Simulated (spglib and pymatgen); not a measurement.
```yaml
crystal:
  lattice:
    - [0.00000, 4.29103, 10.53191]
    - [2.47792, 0.00000, 10.53191]
    - [2.47792, 4.29103, 0.00000]
  atoms:
    - { symbol: K, position: [0.50000, 0.50000, 0.50000] }
    - { symbol: K, position: [0.75000, 0.75000, 0.75000] }
    - { symbol: C, position: [0.04100, 0.70910, 0.79252] }
    - { symbol: C, position: [0.70910, 0.04100, 0.45738] }
    - { symbol: C, position: [0.45738, 0.79252, 0.70910] }
    - { symbol: C, position: [0.79252, 0.45738, 0.04100] }
    - { symbol: C, position: [0.20900, 0.54090, 0.45748] }
    - { symbol: C, position: [0.54090, 0.20900, 0.79262] }
    - { symbol: C, position: [0.79262, 0.45748, 0.54090] }
    - { symbol: C, position: [0.45748, 0.79262, 0.20900] }
    - { symbol: C, position: [0.53988, 0.20776, 0.29356] }
    - { symbol: C, position: [0.20776, 0.53988, 0.95880] }
    - { symbol: C, position: [0.95880, 0.29356, 0.20776] }
    - { symbol: C, position: [0.29356, 0.95880, 0.53988] }
    - { symbol: C, position: [0.71012, 0.04224, 0.95644] }
    - { symbol: C, position: [0.04224, 0.71012, 0.29120] }
    - { symbol: C, position: [0.29120, 0.95644, 0.04224] }
    - { symbol: C, position: [0.95644, 0.29120, 0.71012] }
```

Give the reciprocal lattice vectors (with 2π) and the volume of the Brillouin zone.

rows in 1/Å:
```
-1.2678   0.7321   0.2983
 1.2678  -0.7321   0.2983
 1.2678   0.7321  -0.2983
```

Zone volume 1.108 Å⁻³.

How many irreducible k-points remain of a Γ-centred 10×10×10 mesh, with time reversal?

171 of 1000.

Structure: Materials Project mp-28930, relaxed with DFT. (spglib and pymatgen; tolerance 0.01 Å.)
